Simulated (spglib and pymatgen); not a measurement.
## BaCu(SeO3)2 in P2₁/c

Space group P2₁/c (No. 14); a = 5.2840 Å, b = 13.2586 Å, c = 8.9080 Å, α = 90.00°, β = 90.14°, γ = 90.00°

```
atom  site  symmetry       x       y       z
----  ----  --------  ------  ------  ------
Ba      4e         1  0.2694  0.2008  0.1906
Cu      4e         1  0.2738  0.8668  0.0998
Se      4e         1  0.1896  0.4911  0.2897
Se      4e         1  0.7653  0.3627  0.0353
O       4e         1  0.2865  0.3850  0.3767
O       4e         1  0.7831  0.3048  0.2087
O       4e         1  0.1305  0.9947  0.1707
O       4e         1  0.0601  0.1590  0.4725
O       4e         1  0.7064  0.0935  0.1088
O       4e         1  0.4135  0.7294  0.0501
```

Question: Generate every atomic position in the conventional cell.

Answer: 40 atoms, in fractional coordinates:

| atom | x | y | z |
|---|---|---|---|
| Ba | 0.2694 | 0.2008 | 0.1906 |
| Ba | 0.2694 | 0.2992 | 0.6906 |
| Ba | 0.7306 | 0.7008 | 0.3094 |
| Ba | 0.7306 | 0.7992 | 0.8094 |
| Cu | 0.2738 | 0.6332 | 0.5998 |
| Cu | 0.2738 | 0.8668 | 0.0998 |
| Cu | 0.7262 | 0.1332 | 0.9002 |
| Cu | 0.7262 | 0.3668 | 0.4002 |
| Se | 0.1896 | 0.0089 | 0.7897 |
| Se | 0.1896 | 0.4911 | 0.2897 |
| Se | 0.8104 | 0.5089 | 0.7103 |
| Se | 0.8104 | 0.9911 | 0.2103 |
| Se | 0.2347 | 0.6373 | 0.9647 |
| Se | 0.2347 | 0.8627 | 0.4647 |
| Se | 0.7653 | 0.1373 | 0.5353 |
| Se | 0.7653 | 0.3627 | 0.0353 |
| O | 0.2865 | 0.1150 | 0.8767 |
| O | 0.2865 | 0.3850 | 0.3767 |
| O | 0.7135 | 0.6150 | 0.6233 |
| O | 0.7135 | 0.8850 | 0.1233 |
| O | 0.2169 | 0.6952 | 0.7913 |
| O | 0.2169 | 0.8048 | 0.2913 |
| O | 0.7831 | 0.1952 | 0.7087 |
| O | 0.7831 | 0.3048 | 0.2087 |
| O | 0.1305 | 0.5053 | 0.6707 |
| O | 0.1305 | 0.9947 | 0.1707 |
| O | 0.8695 | 0.0053 | 0.8293 |
| O | 0.8695 | 0.4947 | 0.3293 |
| O | 0.0601 | 0.1590 | 0.4725 |
| O | 0.0601 | 0.3410 | 0.9725 |
| O | 0.9399 | 0.6590 | 0.0275 |
| O | 0.9399 | 0.8410 | 0.5275 |
| O | 0.2936 | 0.5935 | 0.3912 |
| O | 0.2936 | 0.9065 | 0.8912 |
| O | 0.7064 | 0.0935 | 0.1088 |
| O | 0.7064 | 0.4065 | 0.6088 |
| O | 0.4135 | 0.7294 | 0.0501 |
| O | 0.4135 | 0.7706 | 0.5501 |
| O | 0.5865 | 0.2294 | 0.4499 |
| O | 0.5865 | 0.2706 | 0.9499 |

Coordinates from mp-555570 of the Materials Project (computed, not measured). Worked out with spglib and pymatgen to 0.01 Å.
